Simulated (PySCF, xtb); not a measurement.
CH₃Cl₂NbS, SMILES [CH3][Nb](=[S])([Cl])[Cl], multiplicity 1.

GFN2-xTB in xtb at its own geometry gives an orbital gap of 1.94 eV and a dipole moment of 4.38 D.

Geometry optimised at B3LYP-D3(BJ)/def2-SVP. The spin state was assumed, not searched. The structure was generated by enumeration; whether it is a known compound was not checked. The def2 effective core potentials stand for the cores of Nb; spin–orbit coupling is left out.

Question: What does PBE0/def2-TZVP in PySCF give? (The exact figures need the calculation; the answer reports its results.)

Answer: gap 5.00 eV (levels -8.15 and -3.15 eV), dipole 1.95 D.
